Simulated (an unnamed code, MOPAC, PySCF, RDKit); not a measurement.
Noncovalent pair: CH4 (SMILES C) (first 5 atoms) with C3H8O (SMILES CC(C)O); geometry from B3LYP-D3(BJ)/def2-TZVP, rigid monomers moved along the line of their centres of mass till H3···O9 is 2.35 Å.
(charge 0, multiplicity 1):
```json
[
 {"atom": "C", "x (Å)": "-0.0238", "y (Å)": "0.0860", "z (Å)": "0.2567"},
 {"atom": "H", "x (Å)": "0.5508", "y (Å)": "0.9970", "z (Å)": "0.4247"},
 {"atom": "H", "x (Å)": "-0.0284", "y (Å)": "-0.5165", "z (Å)": "1.1637"},
 {"atom": "H", "x (Å)": "-1.0466", "y (Å)": "0.3504", "z (Å)": "-0.0104"},
 {"atom": "H", "x (Å)": "0.4270", "y (Å)": "-0.4768", "z (Å)": "-0.5603"},
 {"atom": "C", "x (Å)": "1.2604", "y (Å)": "0.7381", "z (Å)": "3.9321"},
 {"atom": "C", "x (Å)": "0.0001", "y (Å)": "-0.0787", "z (Å)": "4.1825"},
 {"atom": "C", "x (Å)": "-1.2656", "y (Å)": "0.6797", "z (Å)": "3.8297"},
 {"atom": "O", "x (Å)": "-0.0069", "y (Å)": "-1.2733", "z (Å)": "3.3900"},
 {"atom": "H", "x (Å)": "1.2656", "y (Å)": "1.6420", "z (Å)": "4.5448"},
 {"atom": "H", "x (Å)": "1.3211", "y (Å)": "1.0286", "z (Å)": "2.8818"},
 {"atom": "H", "x (Å)": "2.1564", "y (Å)": "0.1636", "z (Å)": "4.1819"},
 {"atom": "H", "x (Å)": "-0.0387", "y (Å)": "-0.3565", "z (Å)": "5.2449"},
 {"atom": "H", "x (Å)": "-2.1424", "y (Å)": "0.0535", "z (Å)": "3.9960"},
 {"atom": "H", "x (Å)": "-1.2488", "y (Å)": "0.9758", "z (Å)": "2.7794"},
 {"atom": "H", "x (Å)": "-1.3573", "y (Å)": "1.5772", "z (Å)": "4.4433"},
 {"atom": "H", "x (Å)": "0.8062", "y (Å)": "-1.7605", "z (Å)": "3.5613"}
]
```

Monomers are frozen at their geometry in the pair; levels with a basis set take the counterpoise correction. Rows marked so take none.

Cores are frozen in the correlated methods. Rows in 6-31G* carry no dispersion term and start afresh at each structure (6-31G* with six Cartesian d functions). MP2/6-31G* freezes PySCF's default core. The state that AM1, PM3, PM7 reach isn't checked; PM7 holds dispersion and hydrogen-bond terms.

Run with the unnamed code (Gaussian orbitals); MOPAC for AM1, PM3, PM7 (differences of heats of formation); PySCF for 6-31G* rows, the dispersion terms; RDKit for the force fields.

| level | interaction energy (kcal/mol) |
|---|---|
| MMFF94 | 0.69 |
| AM1 | -0.72 |
| PM3 | -0.55 |
| PM7 | -1.53 |
| r2SCAN-D4/def2-TZVPPD | -0.76 |
| PBE0-D3(BJ)/def2-TZVPPD | -1.05 |
| M06-2X/6-31G* (no counterpoise) | -2.30 |
| MP2/6-31G* (no counterpoise) | -1.52 |
| MP2/aug-cc-pVDZ | … |

Complete the blanks.


- MP2/aug-cc-pVDZ, interaction energy (kcal/mol): -0.43

The unnamed code is a program for electronic structure.
